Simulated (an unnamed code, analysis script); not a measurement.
## Ba2CoWO6: magnetic anisotropy by several levels

Which way do the moments of Ba2CoWO6 point, and how firm is the answer?

Calculated with the unnamed code; PBE with U = 3.5 eV on Co d, PAW set soft_2.

**What experiment says.**

“Growth of Ba2CoWO6 Single Crystals and their Magnetic, Thermodynamic and Electronic Properties” (2024, arxiv:2408.08680) quotes from earlier work for Ba2CoWO6, cubic double perovskite, rock-salt ordered (powder from earlier report, 2 K): moment (ordered moment per Co) 2 μB [literature value cited from earlier neutron work; total moment including orbital part].

This account leaves out most program logs.

## 1. The starting structure

The structure is cubic, space group Fm-3m (No. 225). The conventional cell has a = 8.108 Å, b = 8.108 Å, c = 8.108 Å, α = 90.00°, β = 90.00°, γ = 90.00°. Nearest to Ba lie 12 O at 2.87 Å. Co has 6 O at 2.13 Å nearest. W has 6 O at 1.93 Å nearest. O has 1 W at 1.93 Å and 1 Co at 2.13 Å and 4 Ba at 2.87 Å nearest. Farther neighbours and most contacts between anions are not listed.

## 2. The collinear state

First a free collinear run, to see which state the typed moments lead to.

input.yaml reads:

```yaml
crystal:
  lattice:
    - [0.0, 4.053995, 4.053995]
    - [4.053995, 0.0, 4.053995]
    - [4.053995, 4.053995, 0.0]
  atoms:
    - { symbol: Ba, position: [0.25, 0.25, 0.25] }
    - { symbol: Ba, position: [0.75, 0.75, 0.75] }
    - { symbol: Co, position: [0.0, 0.0, 0.0], spin: 3.0 }
    - { symbol: W, position: [0.5, 0.5, 0.5] }
    - { symbol: O, position: [0.7375, 0.2625, 0.2625] }
    - { symbol: O, position: [0.2625, 0.7375, 0.2625] }
    - { symbol: O, position: [0.2625, 0.7375, 0.7375] }
    - { symbol: O, position: [0.7375, 0.2625, 0.7375] }
    - { symbol: O, position: [0.2625, 0.2625, 0.7375] }
    - { symbol: O, position: [0.7375, 0.7375, 0.2625] }
magnetization:
  spin_polarized: true
kpoints:
  mp_grid: { grid: [4, 4, 4] }
hamiltonian:
  xc: pbe
  hubbard: { sites: [{ species: Co, l: d, u_eff: 3.5 }] }
scf:
  occupations: { method: fermi_dirac, width: 0.05 }
  max_iter: 120
  convergence: { dr2_threshold: 1.0e-08 }
output:
  write_density: true
  write_potential: true
  elf: true
  volumetric_format: npy
```

The run is started by

```sh
dft run input.yaml --threads 1 --pin off --max-ram 2560MiB --backend cpu --events-out ev --progress --plain --runs-dir out
```

It took 3 min on 1 thread of Arm Neoverse V2, shared host; peak memory 1.2 GiB.

Spin moment in the atom's sphere by atom:

| atom | spin moment in the atom's sphere (μB) |
| --- | --- |
| Ba1 | 0.00 |
| Ba2 | 0.00 |
| Co3 | 2.60 |
| W4 | 0.02 |
| O5 | 0.04 |
| O6 | 0.04 |
| O7 | 0.04 |
| O8 | 0.04 |
| O9 | 0.04 |
| O10 | 0.04 |

Tables count atoms from 1; parts of the log count from 0.

The run ends ferromagnetic, with a net moment of 3 μB a cell. With one Co atom carrying the moment, parallel order of its images is forced by the cell, not found.

Spin density in the ac plane of the conventional cell at fractional y = 0.000, with atoms of Co and W and O within 0.2 Å of it.

Ten even steps from '_' (0.00 × 1e0 e/Å³) to '@' (8.32 × 1e0 e/Å³), each cell a mean:
```
++..________________________________________--
..____________________________________________
______________________________________________
______________________________________________
______________________________________________
______________________________________________
______________________________________________
______________________________________________
______________________________________________
______________________..______________________
____________________..++--____________________
____________________::@@++..__________________
______________________::..____________________
______________________________________________
______________________________________________
______________________________________________
______________________________________________
______________________________________________
______________________________________________
______________________________________________
______________________________________________
::__________________________________________..
@@::______________________________________..++
```
Columns run along a (8.1 Å), rows up along c (8.1 Å), edges of the conventional cell, whose origin can differ from the input's. Atoms in or near the plane, at fractional coordinates: Co at (0.00, 0.00), Co at (0.50, 0.50), W at (0.50, 0.00), W at (0.00, 0.50), O at (0.26, 0.00), O at (0.76, 0.50), O at (0.74, 0.00), O at (0.24, 0.50), O at (0.00, 0.26), O at (0.50, 0.76), O at (0.50, 0.24), O at (0.00, 0.74).

Valence density in the ac plane of the conventional cell at fractional y = 0.000, with atoms of Co and W and O within 0.2 Å of it. It is the smooth field of the valence electrons, not physical close to the nuclei.

Ten steps, logarithmic in the rise over the least value, from '_' (0 e/Å³) to '@' (42 e/Å³), each cell a mean:
```
%%**::..--++++==::--++++++==::--++++==::..==%%
==--..__..----::..::--====::..::----::..__::==
....______......__..::::::..____....________..
::..______________..::----::______________..::
==--..____________::==++++--..____________::==
**==::____________::==**++--..__________..--++
++==::____________..--====::____________..--++
--::..______________..::::..______________::--
::::..__......______......________....____..::
==--....::----..__..--====::__..::----::..::==
++++--::==++++--..::**%%##==..::==++++--::==++
++++----++**++--..::##@@%%==..::==**++--::==++
++==::::--====::....++##**--....--====::::--++
--::......::....____..::::..____..::::....::--
--::..______________......________________..::
++--..____________..::----..____________..::==
**==::____________..==++++--..__________..--++
++==..____________::==**++--..__________..--++
--::..____________..--++==::..____________..--
....______________..::--::..________________..
::..____....::......::----......::::..____..::
##==....::====--::::==++++--::::====--....--**
@@##::..--++**++----++++++==::--++**==::..==%%
```
Columns run along a (8.1 Å), rows up along c (8.1 Å), edges of the conventional cell, whose origin can differ from the input's. Atoms in or near the plane, at fractional coordinates: Co at (0.00, 0.00), Co at (0.50, 0.50), W at (0.50, 0.00), W at (0.00, 0.50), O at (0.26, 0.00), O at (0.76, 0.50), O at (0.74, 0.00), O at (0.24, 0.50), O at (0.00, 0.26), O at (0.50, 0.76), O at (0.50, 0.24), O at (0.00, 0.74).

ELF in the ac plane of the conventional cell at fractional y = 0.000, with atoms of Co and W and O within 0.2 Å of it. It is the smooth field of the valence electrons, not physical close to the nuclei.

Ten even steps from '_' (0.01) to '@' (0.95), each cell a mean:
```
@@++..--####**##++==**==++**--##****%%++..--%%
--::__::**%%%%##==::++****--::**%%%%##==..::--
....__..--++++==....------::..--++**==..__....
**++--____....__..==######**::......____..==++
%%%%**::________::##%%**##%%++..________==##%%
++####--________--####++**%%++..______..**%%**
**%%##::________::**%%##%%##==________..++%%**
####==..__....____--++****==..____......--**##
----....==++++--..__........__..==++++::..::--
**++::==##%%%%**::__::----::..==##%%%%**::--**
==**==++##**####--..++%%%%--..**%%**####--**++
..**==++##==**%%--..**@@%%--..**##++**##--**==
****--==####%%##::..==**++::..++%%##%%##--++**
==--..--**####==..........____--**####==..::==
++==--..::----..__..::----::..__::--::....==++
####**::________..==##%%##**--__________==####
==####--________--##%%**##%%++..______..++%%**
**%%##--________--####==**%%++..______..++%%##
%%##==..________::**########==__________--**##
--::..__..----::..--==++++==....::--::__..::--
........==####**--..--====::..==####**--____..
**==..::##%%####==--******++--##%%##%%++..::++
@@**..--%%**==##++==**..==**--##**++%%**..--@@
```
Columns run along a (8.1 Å), rows up along c (8.1 Å), edges of the conventional cell, whose origin can differ from the input's. Atoms in or near the plane, at fractional coordinates: Co at (0.00, 0.00), Co at (0.50, 0.50), W at (0.50, 0.00), W at (0.00, 0.50), O at (0.26, 0.00), O at (0.76, 0.50), O at (0.74, 0.00), O at (0.24, 0.50), O at (0.00, 0.26), O at (0.50, 0.76), O at (0.50, 0.24), O at (0.00, 0.74).

The folder named start holds the saved collinear state.

## 3. Moments along [001], mesh 2×2×2

Spin–orbit coupling ties the moments to the lattice. One self-consistent run is made for each direction, alike in all else.

input.yaml: that of step 2 with these lines changed.

```diff
@@ -8,3 +8,3 @@
     - { symbol: Ba, position: [0.75, 0.75, 0.75] }
-    - { symbol: Co, position: [0.0, 0.0, 0.0], spin: 3.0 }
+    - { symbol: Co, position: [0.0, 0.0, 0.0], spin: 2.6, spin_axis: [0.0, 0.0, 1.0] }
     - { symbol: W, position: [0.5, 0.5, 0.5] }
@@ -16,6 +16,4 @@
     - { symbol: O, position: [0.7375, 0.7375, 0.2625] }
-magnetization:
-  spin_polarized: true
 kpoints:
-  mp_grid: { grid: [4, 4, 4] }
+  mp_grid: { grid: [2, 2, 2] }
 hamiltonian:
@@ -27,6 +25,14 @@
   convergence: { dr2_threshold: 1.0e-08 }
+basis:
+  ecutwfc: 420.0
+magnetization:
+  noncollinear: true
+  spin_orbit: true
 output:
-  write_density: true
-  write_potential: true
-  elf: true
-  volumetric_format: npy
+  hubbard: { sites: [{ species: Co, l: d }, { species: W, l: d }] }
+checkpoint:
+  read: start
+  write: ck
+  compress: false
+  write_wavefunctions: false
+  write_every: 100000
```

It took 78 s on 1 thread; peak memory 0.95 GiB.

It ends ferromagnetic, with 2.59 μB on the largest site. The orbital moment of Co no. 3 has a size of 1.1 μB.

Orbital moment of the d or f shell by atom:

| atom | x (μB) | y (μB) | z (μB) | size |
| --- | --- | --- | --- | --- |
| Co3 | 0.00 | 0.00 | 1.06 | 1.06 |
| W4 | 0.00 | 0.00 | 0.01 | 0.01 |

## 4. Moments along [110], mesh 2×2×2

input.yaml: that of step 3 with these lines changed.

```diff
@@ -8,3 +8,3 @@
     - { symbol: Ba, position: [0.75, 0.75, 0.75] }
-    - { symbol: Co, position: [0.0, 0.0, 0.0], spin: 2.6, spin_axis: [0.0, 0.0, 1.0] }
+    - { symbol: Co, position: [0.0, 0.0, 0.0], spin: 2.6, spin_axis: [0.707107, 0.707107, 0.0] }
     - { symbol: W, position: [0.5, 0.5, 0.5] }
```

Elapsed: 80 s, on 1 thread; peak memory 0.96 GiB.

It ends ferromagnetic, with 2.60 μB on the largest site. The orbital moment of Co no. 3 has a size of 0.23 μB.

For the largest orbital moment of the d or f shell, step 3 gave 1.06 μB; this run, with direction [110], gives 0.228 μB (-78 %).

## 5. Moments along [111], mesh 2×2×2

input.yaml: that of step 4 with these lines changed.

```diff
@@ -8,3 +8,3 @@
     - { symbol: Ba, position: [0.75, 0.75, 0.75] }
-    - { symbol: Co, position: [0.0, 0.0, 0.0], spin: 2.6, spin_axis: [0.707107, 0.707107, 0.0] }
+    - { symbol: Co, position: [0.0, 0.0, 0.0], spin: 2.6, spin_axis: [0.57735, 0.57735, 0.57735] }
     - { symbol: W, position: [0.5, 0.5, 0.5] }
```

Elapsed: 45 s, on 1 thread; peak memory 0.94 GiB.

It ends ferromagnetic, with 2.59 μB on the largest site. The orbital moment of Co no. 3 has a size of 0.16 μB.

For the largest orbital moment of the d or f shell, step 3 gave 1.06 μB; this run, with direction [111], gives 0.160 μB (-85 %).

## 6. Moments along [001], mesh 3×3×3

The anisotropy is a small difference of large sums over k, so the mesh is changed to 3×3×3.

input.yaml: that of step 5 with these lines changed.

```diff
@@ -8,3 +8,3 @@
     - { symbol: Ba, position: [0.75, 0.75, 0.75] }
-    - { symbol: Co, position: [0.0, 0.0, 0.0], spin: 2.6, spin_axis: [0.57735, 0.57735, 0.57735] }
+    - { symbol: Co, position: [0.0, 0.0, 0.0], spin: 2.6, spin_axis: [0.0, 0.0, 1.0] }
     - { symbol: W, position: [0.5, 0.5, 0.5] }
@@ -17,3 +17,3 @@
 kpoints:
-  mp_grid: { grid: [2, 2, 2] }
+  mp_grid: { grid: [3, 3, 3] }
 hamiltonian:
```

Run time: 88 s. Hardware: 1 thread; peak memory 1 GiB.

It ends ferromagnetic, with 2.59 μB on the largest site. The orbital moment of Co no. 3 has a size of 1.1 μB.

## 7. Force theorem on 3×3×3

The force theorem adds spin–orbit coupling to the states of one collinear run, with charge and longitudinal magnetisation frozen, and gives all directions at once.

input.yaml, the sections that differ from step 6:

```yaml
crystal:
  lattice:
    - [0.0, 4.053995, 4.053995]
    - [4.053995, 0.0, 4.053995]
    - [4.053995, 4.053995, 0.0]
  atoms:
    - { symbol: Ba, position: [0.25, 0.25, 0.25] }
    - { symbol: Ba, position: [0.75, 0.75, 0.75] }
    - { symbol: Co, position: [0.0, 0.0, 0.0], spin: 2.6 }
    - { symbol: W, position: [0.5, 0.5, 0.5] }
    - { symbol: O, position: [0.7375, 0.2625, 0.2625] }
    - { symbol: O, position: [0.2625, 0.7375, 0.2625] }
    - { symbol: O, position: [0.2625, 0.7375, 0.7375] }
    - { symbol: O, position: [0.7375, 0.2625, 0.7375] }
    - { symbol: O, position: [0.2625, 0.2625, 0.7375] }
    - { symbol: O, position: [0.7375, 0.7375, 0.2625] }
magnetization:
  spin_polarized: true
output:
  eigenstates:
    nscf_kmesh: { grid: [3, 3, 3] }
    top_band: c77
    magnetocrystalline_anisotropy:
      directions:
        - [0.0, 0.0, 1.0]
        - [0.707107, 0.707107, 0.0]
        - [0.57735, 0.57735, 0.57735]
checkpoint:
  read: start
# kpoints, hamiltonian, scf, basis: as in step 6
```

The job ended after 3.6 min (1 thread; peak memory 0.74 GiB).

magnetocrystalline_anisotropy.tsv:

```text
# direction_x	direction_y	direction_z	energy_mev	energy_tetrahedra_mev	beyond_first_order_mev	atom_0_mev	atom_1_mev	atom_2_mev	atom_3_mev	atom_4_mev	atom_5_mev	atom_6_mev	atom_7_mev	atom_8_mev	atom_9_mev	orbital_0_along_direction_mub	orbital_1_along_direction_mub	orbital_2_along_direction_mub	orbital_3_along_direction_mub	orbital_4_along_direction_mub	orbital_5_along_direction_mub	orbital_6_along_direction_mub	orbital_7_along_direction_mub	orbital_8_along_direction_mub	orbital_9_along_direction_mub
# format = dft-magnetocrystalline-anisotropy/3
# nscf_kmesh_grid = 3 3 3
# nscf_kmesh_shift = 0 0 0
# n_bands = 121
# occupation_method = fermi_dirac
# smearing_width_ev = 0.05
# xc_rung = gga
# a1_ang = 0 4.05399 4.05399
# a2_ang = 4.05399 0 4.05399
# a3_ang = 4.05399 4.05399 0
# atom = 0 Ba 0.25 0.25 0.25
# atom = 1 Ba 0.75 0.75 0.75
# atom = 2 Co 0 0 0
# atom = 3 W 0.5 0.5 0.5
# atom = 4 O 0.7375 0.2625 0.2625
# atom = 5 O 0.2625 0.7375 0.2625
# atom = 6 O 0.2625 0.7375 0.7375
# atom = 7 O 0.7375 0.2625 0.7375
# atom = 8 O 0.2625 0.2625 0.7375
# atom = 9 O 0.7375 0.7375 0.2625
# kernel_functional = own
# kernel_scale = 1.03152
# goldstone_residual = 0.0138949
# bands_end_over_fermi_ev = 29.5189
# easy_direction_run = 2
# easy_direction_tetrahedra = 2
0	0	1	0	0	0.0595121	0	0	0	0	0	0	0	0	0	0	0.000134862	0.000134862	0.189021	-0.000886943	-0.00124205	-0.00124205	-0.00124205	-0.00124205	0.000679164	0.000679164
0.707107	0.707107	0	-0.287396	-0.287396	0.0481067	-0.000102268	-0.000102278	-0.265642	-0.0536312	0.00107492	0.00107492	0.00107492	0.00107492	0.00369129	0.00369129	0.00011753	0.00011753	0.174622	-0.000788162	-0.000383071	-0.000383071	-0.000383071	-0.000383071	-0.00139853	-0.00139853
0.57735	0.57735	0.57735	-0.580491	-0.580491	0.040235	-0.00020636	-0.000206368	-0.535402	-0.108201	0.00418413	0.00418413	0.00418413	0.00418413	0.0033488	0.0033488	0.000100476	0.000100476	0.160673	-0.000679321	-0.000844259	-0.000844259	-0.000844259	-0.000844259	-0.000844259	-0.000844259
```

The spin–orbit runs not shown (2) differ from those above in the direction alone.

## 8. Spin and orbital moments

Atoms are numbered from 1 in the order of the input (the log counts from 0); those that repeat these sizes, with either sign, are left out. Spin and orbital moments of the d and f shells:

| method | basis | mesh | direction | atom | shell spin along it (μB) | orbital moment along it (μB) |
| --- | --- | --- | --- | --- | --- | --- |
| self-consistent | PAW | 2x2x2 | [001] | Co no. 3 | 2.675 | 1.056 |
| self-consistent | PAW | 2x2x2 | [001] | W no. 4 | 0.0068 | 0.0073 |
| self-consistent | PAW | 2x2x2 | [110] | Co no. 3 | 2.696 | 0.2283 |
| self-consistent | PAW | 2x2x2 | [111] | Co no. 3 | 2.692 | 0.1605 |
| self-consistent | PAW | 3x3x3 | [001] | Co no. 3 | 2.676 | 1.057 |
| self-consistent | PAW | 3x3x3 | [001] | W no. 4 | 0.0106 | 0.0073 |
| self-consistent | PAW | 3x3x3 | [110] | Co no. 3 | 2.697 | 0.2289 |
| self-consistent | PAW | 3x3x3 | [111] | Co no. 3 | 2.692 | 0.1611 |

## 9. What came out

```
shell spin of Co no. 3, moments [110]                    : 2.70 μB
orbital moment of Co no. 3 along its axis, moments [110] : 0.229 μB
```

On Co no. 3 the orbital moment is parallel to the spin and runs from 0.16 to 1.1 μB over directions and meshes. Between directions the runs differ in their moments or in the partial filling of levels by more than a turn of the moments should cause, so their energies are not subtracted and no easy axis is named. The runs on the finest mesh spread over 178 meV a cell. Only this order was carried on, and the real compound can order otherwise. The computed spin is that inside the atom's sphere, and the spin state or order of the run can differ from the sample's. Where the measured value is a saturation moment an atom, the cell's net moment is the closer match: 3 μB a magnetic atom.

Comparison with the measured values:

```
        quantity  measured  spin moment (collinear run)  spin plus orbital moment (spin–orbit run)
moment (Co) (μB)         2               2.60 (+30.2 %)                             2.75 (+37.7 %)
```

Measured values from arxiv:2408.08680 (2024).

How well it matches: For the moment, of the levels listed nearest comes spin moment (collinear run) (+30.2 %) and farthest spin plus orbital moment (spin–orbit run) (+37.7 %). No cell relaxation is part of this session.

[Logs and program files are shortened in this print: banners, set-up blocks, solver, clock and traceback lines can be left out without a mark of their own.]

[Logs are printed without paths, hosts, clocks, repeated set-up lines and the standing remarks that a program may print on its own settings, such as how far it seeks lower states.]

[Hosts, paths, dates, database ids (printed as entryN), source tags and the programs' standing remarks are cut or masked in the printed files.]
